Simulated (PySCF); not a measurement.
Gas-phase reaction: 3 SiH4 + 2 C2H2 (acetylene) = 2 CH3SiH + ethylsilane

Method: PySCF energies plus ideal-gas RRHO corrections (1 bar). † marks an energy on the PBE0/def2-TZVP geometry and frequencies. CCSD(T) freezes the core. All species are closed-shell singlets. B3LYP is the form with VWN-RPA correlation. CH3SiH: computed as isolated molecules; such fragments, hydroxides, amides, oligomers or adducts are transient or little studied in the gas. CCSD(T) isn't extrapolated to the basis-set limit; its ΔH°(298 K) is -166.9 kJ in def2-SVP and -166.2 kJ in def2-TZVPP. The harmonic model lacks anharmonicity and excited electronic states, which grow with temperature; levels with a mode under 35 cm⁻¹ are left out. Internal rotation in CH3SiH, ethylsilane is treated as a harmonic vibration of one conformer, which makes the entropy rough.

ΔH° and ΔS° at 298 K: B3LYP/def2-TZVP† -148 kJ, -194 J/K; BLYP/def2-TZVP† -120 kJ, -194 J/K; CCSD(T)/def2-TZVPP† -166 kJ, -194 J/K.

Problem. With the heat capacities included, give log10 K (1 bar) at 1200, 1400, 1600, 1800, 2500 K from B3LYP/def2-TZVP†, BLYP/def2-TZVP†, CCSD(T)/def2-TZVPP†.

Solution. 
```
T (K)  B3LYP/def2-TZVP†  BLYP/def2-TZVP†  CCSD(T)/def2-TZVPP†
-----  ----------------  ---------------  -------------------
1200               -4.0             -5.2                 -3.2
1400               -4.9             -5.9                 -4.2
1600               -5.6             -6.5                 -5.0
1800               -6.1             -6.9                 -5.6
2500               -7.2             -7.8                 -6.8
```
